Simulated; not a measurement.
# Stack of 1T-CrSSe under Nb2NCl2 MXene, shifted by a third of the diagonal in a perpendicular field, part 2 of 4

Aim: how the stack of 1T-CrSSe under Nb2NCl2 MXene, shifted by a third of the diagonal screens a field along its normal, and what the field does to its bands. A positive field points along +c.

Plane-wave DFT, PBE-D3(BJ), built-in PAW (the session's first sound run).

So far. Step 2 (Relaxing the slab): The lattice constant a goes from 3.102 to 3.347 Å.

**3. Atoms held, field 0**

A sawtooth potential applies the field, turning back in the middle of the vacuum. With the dipole correction the typed value is the field outside the slab. The induced dipole is small, so the SCF threshold is tight.

The cell differs from the one that the last finished run ended in (c 55.232 → 29.274 Å).

input.yaml reads:

```yaml
crystal:
  lattice:
    - [3.3473145927, 0.0, 0.0]
    - [-1.6736572963, 2.8988594717, 0.0]
    - [0.0, 0.0, 29.2743644773]
  atoms:
    - { symbol: Se, position: [0.6666666667, 0.3333333333, 0.3074362214], spin: -0.16 }
    - { symbol: Cr, position: [0.0, 0.0, 0.3622309287], spin: 2.22 }
    - { symbol: S, position: [0.3333333333, 0.6666666667, 0.4052391546], spin: -0.09 }
    - { symbol: Cl, position: [0.6666666667, 0.3333333333, 0.5040224522] }
    - { symbol: Nb, position: [0.0, 0.0, 0.5631286001] }
    - { symbol: "N", position: [0.3333333333, 0.6666666667, 0.5988733338] }
    - { symbol: Nb, position: [0.6666666667, 0.3333333333, 0.6312078367] }
    - { symbol: Cl, position: [0.0, 0.0, 0.6925637786] }
magnetization:
  spin_polarized: true
kpoints:
  mp_grid: { grid: [18, 18, 1] }
  band_path:
    path: [[0, 0, 0], [0.5, 0, 0], [0.33333333, 0.33333333, 0], [0, 0, 0]]
    npoints: 16
hamiltonian:
  xc: pbe
  dispersion: d3bj
scf:
  occupations: { method: fermi_dirac, width: 0.02585 }
  convergence: { dr2_threshold: 1.0e-10 }
efield:
  axis: 3
  dipole_correction: true
  ramp_position: 0.97
  ramp_width: 0.06
  amplitude: 0
output:
  dos: { projected: true, e_range: [-6, 5] }
  bader: true
  write_potential: true
  write_density: true
  volumetric_format: npy
  elf: true
```

On the command line:

```console
$ dft run input.yaml --threads 4 --pin off --max-ram 12288MiB --backend cpu --events-out ev --progress --plain --runs-dir out
```

Numbers of over 12 decimals in the logs are rounded to 6 here.

Log:

```text
[...]
Crystal: 8 atoms, lattice volume = 284.061 Å³
Basis set: ecut = 420 eV, 5593 PW (Γ)
Bands: 51, of which v1, the nominal top of the filled ones, is band 41 counted from 1 (40 counted from 0)
Symmetry: 6 space group operations
k-points: 37 of 324 (time reversal used)
[...]
Starting moments: Σ|m| = 2.47 μB on 3 of 8 sites
[...]
SCF iter   1: F=—  HF=-21410.227774 eV  |F-HF|=—  |Δ(HF+E_count)|=         —  Δρ=4.39e-2 (↑4.39e-2 ↓3.66e-2)  dr2=2.78e1  dr2_m=1.58e-1  M=1.357 μB ∫|m|=1.937 μB  β_m=0.96  ethr=3.10e-3  p=0.000 e·Å  D=2.75e-6 V/Å  ΔV_dip=-0.00 eV  dr2_dipole=9.87e-1  V_vac-E_F(+/−)=5.19/5.19 eV  ⟨swp⟩=10.1  Hψ=18219  notcnv=0
[...]
efield: sawtooth ramp at fractional position 0.9700 (set: `efield.ramp_position`, or a place that a band, a saddle search or an elastic batch's reference lends), width 0.0600; the density the first Hamiltonian is built on has a dipole p = 0.000 e·Å; the dipole correction subtracts the counter field D = 2.75e-6 V/Å, which shifts the + side's vacuum level by -0.00 eV against the − side's; the planar-averaged density in the ramp window peaks in size at 6.6e-6 e/Å³
[...]
SCF iter   2: F=—  HF=-21407.810943 eV  |F-HF|=—  |Δ(HF+E_count)|=    2.42e0  Δρ=3.11e-2 (↑2.49e-2 ↓3.11e-2)  dr2=1.28e1  dr2_m=2.20e-1  M=1.861 μB ∫|m|=2.379 μB  β_m=0.44  ethr=3.10e-3  p=0.017 e·Å  D=1.10e-2 V/Å  ΔV_dip=-0.32 eV  dr2_dipole=3.28e-1  V_vac-E_F(+/−)=4.73/5.05 eV  ⟨swp⟩=3.0  Hψ=7649  notcnv=0  defer=246
density mixer auto → msr1: a metal under ldos (density of states about μ 1.14 of a free-electron gas's, 50 screened modes)
SCF iter   3: F=—  HF=-21406.235524 eV  |F-HF|=—  |Δ(HF+E_count)|=    1.58e0  Δρ=1.78e-2 (↑1.72e-2 ↓1.78e-2)  dr2=1.78e0  dr2_m=4.59e-1  M=2.186 μB ∫|m|=2.818 μB  β_m=0.68  ethr=3.10e-3  p=0.049 e·Å  D=3.09e-2 V/Å  ΔV_dip=-0.91 eV  dr2_dipole=1.13e-2  V_vac-E_F(+/−)=4.21/5.12 eV  ⟨swp⟩=3.1  Hψ=6582  notcnv=0  defer=239
[...]
SCF iter  18: F=-21406.020564 eV  HF=-21406.020564 eV  |F-HF|=2.18e-11  |Δ(HF+E_count)|=  1.53e-10  Δρ=7.19e-8 (↑6.52e-8 ↓7.19e-8)  dr2=3.41e-11  dr2_m=7.82e-12  M=2.221 μB ∫|m|=2.955 μB  ethr=1.00e-12  p=0.077 e·Å  D=4.88e-2 V/Å  ΔV_dip=-1.43 eV  dr2_dipole=2.76e-13  V_vac-E_F(+/−)=4.05/5.48 eV  ⟨swp⟩=11.9  Hψ=15063  notcnv=0
SCF 1 converged in 18 iterations: F = -21406.020564 eV  dr2 = 3.41e-11
[...]
NSCF: frozen V_eff on 49 k-points
efield: sawtooth ramp at fractional position 0.9700 (kept from the solve that this one continues, or follows in the run), width 0.0600; the density the first Hamiltonian is built on has a dipole p = 0.077 e·Å; the dipole correction subtracts the counter field D = 4.88e-2 V/Å, which shifts the + side's vacuum level by -1.43 eV against the − side's; the planar-averaged density in the ramp window peaks in size at 6.4e-6 e/Å³
SCF converged after 18 iterations
Magnetization: 2.2208 μB (41.6104 up, 39.3896 down)
Absolute magnetization: 2.9457 μB (∫|ρ↑−ρ↓|, with the PAW one-centre terms)
[...]
Per-site moments (μB) at R_I (Å): [(-0.156374, 1.036017), (2.235465, 0.951438), (-0.089540, 0.951438), (-0.00157937, 1.070019), (-0.00115102, 0.906543), (-0.000586082, 0.887674), (-0.00519582, 0.887674), (-0.000705279, 1.088329)]
Free energy (F): -21406.020564 eV
[...]
Internal energy: -21406.009252 eV  (E = F + TS)
E sigma→0 (E₀):  -21406.014908 eV
Entropy (-TS):   -0.011312 eV (-1.414 meV/atom)
Fermi energy:    3.155833 eV
Dipole field:    D = 0.048843 V/Å  (p = 0.076675 e·Å, saw-weighted, corrected)
Work function:   Φ+ = 4.0527 eV   Φ− = 5.4825 eV
Levels:          The Fermi level and band energies are counted from a zero that moves with the ramp; work functions are not
[...]
--- Band table (eV; the first three rows and the last of 74) ---
  k-point 0 ↑: bands = [... 37 lower, 1.9037, 1.9037, 2.7964, 3.1413, 3.4330, 3.9478, 3.9478, 4.2419, ... 6 higher]
  k-point 1 ↑: bands = [... 37 lower, 1.8599, 1.8642, 2.7252, 3.1630, 3.4400, 3.8661, 3.9497, 4.2469, ... 6 higher]
  k-point 2 ↑: bands = [... 37 lower, 1.7634, 1.8014, 2.5576, 3.1170, 3.4422, 3.7224, 3.9360, 4.2637, ... 6 higher]
  k-point 36 ↓: bands = [... 37 lower, 1.7355, 1.7675, 1.9916, 4.8582, 4.9354, 4.9586, 5.0500, 5.1507, ... 6 higher]
--- Bader charges: 8 sites ---
  site symbol  charge [e]  shift [e]    m [muB]
     0     Se     -0.5070     0.0008    -0.1834
     1     Cr      1.1910     0.0019     2.4609
     2      S     -0.7392     0.0012    -0.0424
     3     Cl     -0.6182     0.0005    -0.0004
     4     Nb      1.4621     0.0012    -0.0024
     5      N     -1.6426     0.0010    -0.0014
     6     Nb      1.4975     0.0006    -0.0088
     7     Cl     -0.6436     0.0003    -0.0014
  estimated error of the sums over rays = 1.1e-3 e
```

The job ended after 96 s (4 threads of Arm Neoverse V1, shared host; peak memory 1.5 GiB; 6.3 min of CPU time).

Numbers from this step:

```
energy at zero smearing        : -21406.0149 eV
total moment                   : 2.221 μB
site moments                   : -0.1564, 2.235, -0.08954, -0.001579, -0.001151, -5.86e-4, -0.005196, -7.05e-4 μB
work function, upper face      : 4.053 eV
work function, lower face      : 5.483 eV
dipole along the normal        : 0.07667 e·Å
step between the vacuum levels : -1.430 eV
```

Running mean over a fixed 2.8 Å (it still follows the layers) of the planar mean; the ramp of the sawtooth is left out. Table of electron's electrostatic potential energy less the Fermi level by z:

z (Å), electron's electrostatic potential energy less the Fermi level (eV) and a bar from the least value:
```
        4        5.5 ##############################
        5        5.5 ##############################
        6        5.4 ##############################
        7        4.4 ############################
        8        1.1 #######################
        9       -2.8 #################
       10       -6.3 ############
       11       -7.1 ###########
       12       -3.9 ################
       13       -0.6 #####################
       14       -1.6 ###################
       15       -6.6 ############
       16      -11.5 ####
       17      -14.3 
       18      -14.1 
       19      -11.5 ####
       20       -6.5 ############
       21       -1.6 ###################
       22        2.6 ##########################
       23        4.0 ############################
       24        4.1 ############################
       25        4.1 ############################
       26        4.1 ############################
```

The density of states has structure finer than the step of the table below, so its rows give means over 0.25 eV, whole bins alone (the curve runs from -6 to 1.99 eV). Peaks (eV: height): total -5.890: 11.6, -5.560: 11.5, -5.310: 12.2, -4.510: 14.5, -3.130: 11.9, 1.090: 15.4, 1.500: 12.1; up -5.560: 6.56, -5.310: 7.16, -4.510: 10.2, -3.130: 8.63, -0.130: 7.17, 1.090: 7.99, 1.500: 5.76; down -5.890: 5.96, -5.450: 6.38, -4.350: 7.08, -2.470: 5.72, 1.090: 7.44, 1.500: 6.32, 1.880: 6.10.

The density of states by energy, zero at the Fermi level; means over each step; values in states/eV a cell:

| energy (eV) | total | up | down |
| --- | --- | --- | --- |
| -5.75 | 4.83 | 2.43 | 2.40 |
| -5.50 | 8.21 | 4.13 | 4.08 |
| -5.25 | 8.28 | 4.20 | 4.08 |
| -5.00 | 7.31 | 3.87 | 3.44 |
| -4.75 | 5.69 | 2.82 | 2.87 |
| -4.50 | 7.58 | 4.48 | 3.10 |
| -4.25 | 4.55 | 1.81 | 2.74 |
| -4.00 | 3.14 | 1.51 | 1.63 |
| -3.75 | 1.63 | 0.638 | 0.989 |
| -3.50 | 3.38 | 2.47 | 0.918 |
| -3.25 | 5.22 | 3.38 | 1.84 |
| -3.00 | 4.93 | 2.73 | 2.20 |
| -2.75 | 5.51 | 1.96 | 3.55 |
| -2.50 | 4.63 | 1.60 | 3.03 |
| -2.25 | 3.04 | 1.60 | 1.43 |
| -2.00 | 4.01 | 2.08 | 1.93 |
| -1.75 | 3.56 | 1.96 | 1.60 |
| -1.50 | 4.25 | 2.29 | 1.96 |
| -1.25 | 4.32 | 2.21 | 2.11 |
| -1.00 | 3.50 | 1.83 | 1.67 |
| -0.75 | 3.74 | 2.77 | 0.975 |
| -0.50 | 2.27 | 1.52 | 0.750 |
| -0.25 | 4.72 | 3.38 | 1.34 |
| 0.00 | 5.18 | 3.62 | 1.57 |
| 0.25 | 4.71 | 2.75 | 1.97 |
| 0.50 | 2.12 | 1.34 | 0.774 |
| 0.75 | 2.29 | 1.25 | 1.04 |
| 1.00 | 4.35 | 1.75 | 2.60 |
| 1.25 | 6.20 | 2.37 | 3.83 |
| 1.50 | 7.68 | 3.51 | 4.17 |
| 1.75 | 7.44 | 3.97 | 3.47 |

Projected DOS per atom over height of the atomic layer and energy from the Fermi level. Layers: Se Cr S Cl Nb N Nb Cl from below.

Values in states/eV, 22 rows by 8 columns, each cell a mean:
```
0.52 2.10 0.45 0.11 1.68 0.28 1.67 0.09
0.16 1.12 0.13 0.24 2.71 0.24 2.50 0.24
0.09 0.99 0.10 0.26 1.62 0.09 1.36 0.22
0.32 0.52 0.27 0.08 0.37 0.06 0.29 0.06
0.35 0.35 0.22 0.12 0.93 0.31 1.30 0.13
0.59 1.35 0.35 0.11 1.17 0.17 1.13 0.12
0.34 1.55 0.21 0.07 0.59 0.07 0.63 0.08
0.43 1.33 0.47 0.07 0.43 0.04 0.46 0.07
0.95 0.84 0.54 0.09 0.50 0.03 0.51 0.09
1.30 0.99 0.60 0.12 0.69 0.02 0.67 0.11
1.24 0.86 0.58 0.04 0.40 0.02 0.38 0.05
1.29 0.66 0.55 0.06 0.39 0.03 0.38 0.05
0.76 1.09 1.34 0.14 0.68 0.07 0.64 0.14
0.80 1.01 1.31 0.15 0.65 0.05 0.58 0.12
0.81 1.50 1.50 0.10 0.49 0.03 0.41 0.07
0.40 0.59 0.78 0.08 0.20 0.02 0.16 0.08
0.76 0.51 0.89 0.23 0.05 0.06 0.06 0.41
1.64 0.71 1.51 1.03 0.17 0.14 0.18 1.13
0.47 0.41 0.82 1.74 0.33 0.23 0.31 1.69
0.33 0.31 0.52 2.00 0.42 0.79 0.39 2.24
0.19 0.20 0.37 1.96 0.66 2.08 0.65 2.35
0.06 0.09 0.22 1.67 0.45 1.01 0.56 1.53
```
Columns: height of the atomic layer (Å) from 9 to 20.3 (not evenly spaced); rows upwards: energy from the Fermi level (eV) from -5.96 to 1.96.

Projected DOS per atom, spin up over height of the atomic layer and energy from the Fermi level. Layers: Se Cr S Cl Nb N Nb Cl from below.

Ten even steps from '0' (0.01 states/eV) to '9' (1.47 states/eV), each cell a mean:
```
14205050
00009080
00005040
10101000
12103140
38203030
19101020
18201010
14101010
45102020
34101010
43101010
22102020
13202020
38601010
13300000
12200001
53430003
11251005
01261217
00162728
00051315
```
Columns: height of the atomic layer (Å) from 9 to 20.3 (not evenly spaced); rows upwards: energy from the Fermi level (eV) from -5.96 to 1.96.

Projected DOS per atom, spin down over height of the atomic layer and energy from the Fermi level. Layers: Se Cr S Cl Nb N Nb Cl from below.

Ten even steps from '_' (0.01 states/eV) to '@' (1.46 states/eV), each cell a mean:
```
..@@____++__++__
__**____@@__%%__
__**____++__==__
__::____..______
________--..==__
________--__--__
________::__::__
..______..__..__
++..::__..__..__
==..::__::__::__
==..::__..__..__
==....__..__..__
::++##__::__::__
----**__..__..__
::..--__..__..__
____::__________
--..--________..
++..++--______--
..__::++..____++
..__..##..::..##
______**::##::##
______++..--..++
```
Columns: height of the atomic layer (Å) from 9 to 20.3 (not evenly spaced); rows upwards: energy from the Fermi level (eV) from -5.96 to 1.96.

Deep bands are left out, so band numbers here count from the lowest band kept and differ from the log's. Electronic bands along the path, in eV, zero at the Fermi level; # counts the bands kept:

```csv
point,up #18,up #19,up #20,up #21,down #16,down #17,down #18,down #19
Γ,-0.36,-0.01,0.28,0.79,-0.04,0.27,0.65,0.65
halfway,-0.87,-0.36,0.08,0.46,-1.17,-0.66,-0.35,0.63
M,-0.55,-0.25,0.09,0.43,-1.10,0.09,0.41,0.65
halfway,-0.54,-0.41,-0.30,-0.13,-2.09,-0.54,-0.29,1.27
K,-1.18,-0.77,-0.28,-0.14,-1.42,-1.39,-1.16,1.70
halfway,-0.86,-0.11,0.22,0.35,-1.53,-1.13,0.22,0.78
Γ,-0.36,-0.01,0.28,0.79,-0.04,0.27,0.65,0.65
```

Site moment by atom:

```csv
atom,site moment (μB)
Se1,-0.16
Cr2,2.24
S3,-0.09
Cl4,0.00
Nb5,0.00
N6,0.00
Nb7,-0.01
Cl8,0.00
```

Spin density in the ca plane at fractional y = 0.333, with atoms of Se and Cl and Nb within 0.2 Å of it.

Ten even steps from '0' (-0.04 e/Å³) to '9' (0.15 e/Å³), each cell a mean:
```
00123432112222222222222222222222222222222222
00012222222222222222222222222222222222222222
41012222222222222222222222221222222222222222
20012222222222222222222222222222222222222222
00123322112222222222222222222222222222222222
01235432112222222222222222222222222222222222
12368632112222222222222222222222222222222222
22479632112222222222222222222222222222222222
11346532112222222222222222222222222222222222
```
Columns run along c (16.0 Å, from fractional 0.31 to 0.85 of the cell), rows up along a (3.3 Å). Atoms in or near the plane, at fractional coordinates: Cl at (0.50, 0.67), Nb at (0.63, 0.67).

Valence density in the ca plane at fractional y = 0.333, with atoms of Se and Cl and Nb within 0.2 Å of it. It is the smooth field of the valence electrons, not physical close to the nuclei.

Ten steps, logarithmic in the rise over the least value, from '0' (0 e/Å³) to '9' (30 e/Å³), each cell a mean:
```
00000000123221111110000012322111112333111100
00000001257631100000000134332111113555310000
00000001379842100000000133233110124666410000
00000001368742100000000133333110114565410000
00000001235421100000000123332111112454210000
00000000112211111111000011221111112222111110
00000000001111112221100000001122222111111211
00000000000011122221100000001122222110112211
00000000011111111111000001111112111111111110
```
Columns run along c (16.0 Å, from fractional 0.18 to 0.73 of the cell), rows up along a (3.3 Å). Atoms in or near the plane, at fractional coordinates: Se at (0.31, 0.67), Cl at (0.50, 0.67), Nb at (0.63, 0.67).

ELF in the ca plane at fractional y = 0.333, with atoms of Se and Cl and Nb within 0.2 Å of it. It is the smooth field of the valence electrons, not physical close to the nuclei.

Values, 5 rows by 16 columns, each cell a mean:
```
0.00 0.00 0.00 0.13 0.65 0.76 0.69 0.25 0.29 0.18 0.36 0.83 0.62 0.18 0.30 0.59
0.00 0.00 0.01 0.25 0.80 0.60 0.55 0.32 0.06 0.02 0.54 0.63 0.69 0.25 0.44 0.53
0.00 0.00 0.00 0.14 0.66 0.76 0.69 0.25 0.29 0.18 0.37 0.83 0.63 0.18 0.30 0.61
0.00 0.00 0.00 0.01 0.16 0.39 0.38 0.17 0.65 0.61 0.10 0.36 0.22 0.22 0.35 0.19
0.00 0.00 0.00 0.01 0.14 0.37 0.36 0.17 0.66 0.63 0.09 0.32 0.21 0.24 0.35 0.18
```
Columns run along c (16.0 Å, from fractional 0.11 to 0.66 of the cell), rows up along a (3.3 Å). Atoms in or near the plane, at fractional coordinates: Se at (0.31, 0.67), Cl at (0.50, 0.67), Nb at (0.63, 0.67).

The work function of the upper face is 4.05 eV.

**4. Single point, field 0.1 V/Å**

Edit input.yaml of step 3 so:

```diff
@@ -30,8 +30,6 @@
   dipole_correction: true
-  ramp_position: 0.97
-  ramp_width: 0.06
-  amplitude: 0
+  ramp_position: 0.9563
+  ramp_width: 0.0813
+  amplitude: 0.1
 output:
-  dos: { projected: true, e_range: [-6, 5] }
-  bader: true
   write_potential: true
@@ -39,2 +37 @@
   volumetric_format: npy
-  elf: true
```

Log:

```text
[...]
Crystal: 8 atoms, lattice volume = 284.061 Å³
Basis set: ecut = 420 eV, 5593 PW (Γ)
Bands: 51, of which v1, the nominal top of the filled ones, is band 41 counted from 1 (40 counted from 0)
Symmetry: 6 space group operations
k-points: 37 of 324 (time reversal used)
[...]
Starting moments: Σ|m| = 2.47 μB on 3 of 8 sites
[...]
k-point 0 ↑: bands = [... 37 lower, 1.8905, 1.8905, 2.7833, 3.1293, 3.4234, 3.9321, 3.9321, 4.2314, ... 6 higher]
  k-point 1 ↑: bands = [... 37 lower, 1.8459, 1.8509, 2.7118, 3.1510, 3.4304, 3.8503, 3.9340, 4.2364, ... 6 higher]
  k-point 2 ↑: bands = [... 37 lower, 1.7500, 1.7791, 2.5436, 3.1053, 3.4322, 3.7073, 3.9204, 4.2532, ... 6 higher]
  k-point 36 ↓: bands = [... 37 lower, 1.7231, 1.7579, 1.9817, 4.8467, 4.9248, 4.9468, 5.0416, 5.1386, ... 6 higher]
[key lines of the parts left out:]
SCF converged after 18 iterations
Magnetization: 2.2250 μB (41.6125 up, 39.3875 down)
Free energy (F): -21406.031754 eV
Fermi energy:    3.142653 eV
Dipole field:    D = 0.093727 V/Å  (p = 0.147134 e·Å, saw-weighted, corrected)
```

Elapsed: 77 s, on 4 threads; peak memory 1.5 GiB; 5.1 min of CPU time.

The dipole is 0.147 e·Å, 0.0705 e·Å from its value without field.

**5. Atoms held, field -0.1 V/Å**

Edit input.yaml of step 4 so:

```diff
@@ -32,3 +32,3 @@
   ramp_width: 0.0813
-  amplitude: 0.1
+  amplitude: -0.1
 output:
```

Log:

```text
[...]
Crystal: 8 atoms, lattice volume = 284.061 Å³
Basis set: ecut = 420 eV, 5593 PW (Γ)
Bands: 51, of which v1, the nominal top of the filled ones, is band 41 counted from 1 (40 counted from 0)
Symmetry: 6 space group operations
k-points: 37 of 324 (time reversal used)
[...]
Starting moments: Σ|m| = 2.47 μB on 3 of 8 sites
[...]
k-point 0 ↑: bands = [... 37 lower, 1.9076, 1.9076, 2.8001, 3.1439, 3.4332, 3.9542, 3.9542, 4.2431, ... 6 higher]
  k-point 1 ↑: bands = [... 37 lower, 1.8646, 1.8681, 2.7291, 3.1656, 3.4402, 3.8725, 3.9560, 4.2481, ... 6 higher]
  k-point 2 ↑: bands = [... 37 lower, 1.7676, 1.8145, 2.5623, 3.1192, 3.4428, 3.7282, 3.9422, 4.2649, ... 6 higher]
  k-point 36 ↓: bands = [... 37 lower, 1.7386, 1.7677, 1.9922, 4.8604, 4.9366, 4.9610, 5.0490, 5.1535, ... 6 higher]
[key lines of the parts left out:]
SCF converged after 17 iterations
Magnetization: 2.2164 μB (41.6082 up, 39.3918 down)
Free energy (F): -21406.016420 eV
Fermi energy:    3.159669 eV
Dipole field:    D = 0.003957 V/Å  (p = 0.006212 e·Å, saw-weighted, corrected)
```

Elapsed: 77 s, on 4 threads; peak memory 1.5 GiB; 5 min of CPU time.

The dipole is 0.00621 e·Å, -0.0705 e·Å from its value without field.

**6. Single point, field 0.2 V/Å**

Edit input.yaml of step 5 so:

```diff
@@ -32,3 +32,3 @@
   ramp_width: 0.0813
-  amplitude: -0.1
+  amplitude: 0.2
 output:
```

Log:

```text
[...]
Crystal: 8 atoms, lattice volume = 284.061 Å³
Basis set: ecut = 420 eV, 5593 PW (Γ)
Bands: 51, of which v1, the nominal top of the filled ones, is band 41 counted from 1 (40 counted from 0)
Symmetry: 6 space group operations
k-points: 37 of 324 (time reversal used)
[...]
Starting moments: Σ|m| = 2.47 μB on 3 of 8 sites
[...]
k-point 0 ↑: bands = [... 37 lower, 1.8811, 1.8811, 2.7739, 3.1211, 3.4175, 3.9202, 3.9202, 4.2246, ... 6 higher]
  k-point 1 ↑: bands = [... 37 lower, 1.8357, 1.8413, 2.7022, 3.1427, 3.4246, 3.8383, 3.9220, 4.2297, ... 6 higher]
  k-point 2 ↑: bands = [... 37 lower, 1.7402, 1.7608, 2.5334, 3.0974, 3.4259, 3.6959, 3.9085, 4.2464, ... 6 higher]
  k-point 36 ↓: bands = [... 37 lower, 1.7143, 1.7521, 1.9754, 4.8388, 4.9180, 4.9387, 5.0369, 5.1301, ... 6 higher]
[key lines of the parts left out:]
SCF converged after 20 iterations
Magnetization: 2.2292 μB (41.6146 up, 39.3854 down)
Free energy (F): -21406.049992 eV
Fermi energy:    3.133211 eV
Dipole field:    D = 0.138632 V/Å  (p = 0.217627 e·Å, saw-weighted, corrected)
```

Run time: 82 s. Hardware: 4 threads; peak memory 1.5 GiB; 5.4 min of CPU time.

The dipole is 0.218 e·Å, 0.141 e·Å from its value without field.

[end of part 2 of 4]

[Logs are printed without paths, hosts, clocks, repeated set-up lines and the standing remarks that a program may print on its own settings, such as how far it seeks lower states.]

[Hosts, paths, dates, database ids (printed as entryN), source tags and the programs' standing remarks are cut or masked in the printed files.]

[Maps of the electrostatic potential energy from the program leave out the sawtooth potential of an applied field or a dipole correction, so their vacuum need not be flat; planar profiles and work functions include it.]
